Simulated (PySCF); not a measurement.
Gas-phase reaction: 2 AlClF2 + Cl2 → 2 AlCl2 + 4 F

Method: PySCF energies plus ideal-gas RRHO corrections (1 bar). The comparison is the NASA 1993 polynomial table, which mixes measured and estimated data. After a fit of one offset per element over all species, the range-separated, M06-2X, PBE0/def2-QZVP and CCSD(T)/def2-TZVPP enthalpies, where run, lie to one side of the table for AlCl2 (+44 kJ/mol): a fault of the table's entry, another state or a shared error of the levels is possible; this was not checked at source. † marks an energy on the PBE0/def2-TZVP geometry and frequencies; other levels use their own. CCSD(T) freezes the core. 6-31G* has spherical d functions here. Open shells (unrestricted): AlCl2 (multiplicity 2), F (multiplicity 2, electronic degeneracy 6); the rest are closed-shell singlets. Spin-orbit splitting is ignored; it lowers the true energy and changes the entropy of F. B3LYP is the form with VWN-RPA correlation. For this reaction the table lies outside the span of B3LYP, CCSD(T), M06-2X, MP2, PBE0, r2SCAN, ωB97M-V, ωB97X-V in their largest bases here; which side is off was not settled. CCSD(T) isn't extrapolated to the basis-set limit; its ΔH°(298 K) is 1697.1 kJ in def2-SVP and 1809.5 kJ in def2-TZVPP. The harmonic model lacks anharmonicity and excited electronic states, which grow with temperature; levels with a mode under 35 cm⁻¹ are left out. The table's entry may be an old estimate for AlClF2, AlCl2 (not checked at source).

log10 K (1 bar standard state):

```tsv
T (K)	table	B3LYP/6-31G*	B3LYP/def2-TZVP†	BLYP/def2-TZVP†	CCSD(T)/def2-TZVPP†
500	-162.6	-165.2	-167.8	-172.1	-168.0
1000	-70.6	-71.8	-73.2	-75.3	-73.2
1200	-55.2	-56.2	-57.4	-59.1	-57.4
1800	-29.7	-30.3	-31.1	-32.3	-31.1
2500	-15.4	-15.8	-16.4	-17.2	-16.4
```
Ten kJ in ΔG° is worth 1.04 decades in K at 500 K and 0.21 at 2500 K.
